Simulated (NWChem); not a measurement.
A series in which one site is exchanged, each optimised at PBE0/def2-SVP with NWChem, gas phase unless a solvent is named. All stand in one matching conformer (torsions within 35°), which need not be the lowest. This build's default masses of Se (78.918 u) and Br (79.917 u) are each other's, which moves their modes by up to 0.6 %. For some, no frequency run checked for a minimum. def2 effective core potentials on I; no spin-orbit coupling.

A: CS[Se]I (CH$_{3}$ISSe; site = I)
B: S([Se]F)C (CH3FSSe; site = F)
C: CS[Se]Cl (CH3ClSSe; site = Cl)
D: CS[SeH] (CH$_{4}$SSe; site = H)

Q: Rank them by orbital gap (eV), PBE0/def2-SVP, lowest first.

A: A (3.85), C (4.69), B (5.42), D (5.96)
